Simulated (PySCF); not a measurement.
Gas-phase reaction: 2 H3SiNH2 ⇌ SiH2(NH2)2 + SiH4

Energies from PySCF (xtb for GFN2), thermal terms from the rigid-rotor harmonic-oscillator model, ideal gas at 1 bar. † marks an energy on the PBE0/def2-TZVP geometry and frequencies; other levels use their own. All species are closed-shell singlets. H3SiNH2, SiH2(NH2)2: computed as isolated molecules; such fragments, hydroxides, amides, oligomers or adducts are transient or little studied in the gas.

GFN2-xTB gives ΔH°(298 K) = 1 kJ.

Problem. What do r2SCAN/def2-TZVP†, PBE/def2-TZVP†, ωB97M-V/def2-TZVP† give?

Solution. r2SCAN/def2-TZVP†: -25 kJ; PBE/def2-TZVP†: -24 kJ; ωB97M-V/def2-TZVP†: -25 kJ. For scale, ΔH°(298 K) is 1 kJ at this level, -25 kJ at ωB97M-V/def2-TZVP†, and runs from -29 to 1 kJ over the 20 levels computed († marks an energy on the PBE0/def2-TZVP geometry).
